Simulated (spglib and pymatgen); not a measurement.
In$_{2}$AsPt$_{8}$: a form to analyse

A powder of In₂AsPt₈ is tetragonal.

Simulated powder pattern, Cu Kα, λ = 1.54184 Å (kinematic, ideal powder, no thermal factors, no anomalous dispersion; the 18 strongest lines at most, above 1 %, up to 2θ = 90°):

| 2θ (°) | I/Imax (%) |
|---|---|
| 22.17 | 3.9 |
| 23.82 | 4.2 |
| 31.55 | 6.8 |
| 32.57 | 5.3 |
| 32.76 | 3.0 |
| 35.48 | 16 |
| 39.91 | 100 |
| 40.23 | 10 |
| 45.23 | 41 |
| 48.75 | 8.8 |
| 62.11 | 11 |
| 65.88 | 13 |
| 68.67 | 13 |
| 75.72 | 12 |
| 77.12 | 3.4 |
| 79.89 | 27 |
| 80.09 | 5.6 |
| 86.10 | 7.2 |

Question: Index the lines and give the lattice centring and cell parameters.

Answer: Centring P, a = b = 4.010 Å, c = 11.208 Å, α = β = γ = 90.00°. Lines: 22.17° (100), 23.82° (003), 31.55° (110), 32.57° (111), 32.76° (103), 35.48° (112), 39.91° (113), 40.23° (005), 45.23° (200), 48.75° (006), 62.11° (205), 65.88° (220), 68.67° (206), 75.72° (118), 77.12° (312), 79.89° (313), 80.09° (225), 86.10° (226). The structure behind the pattern has space group P4/mmm (No. 123); the lines alone need not fix it.

Structure: Materials Project mp-1102174, relaxed with DFT. Analysis: spglib and pymatgen, 0.01 Å.
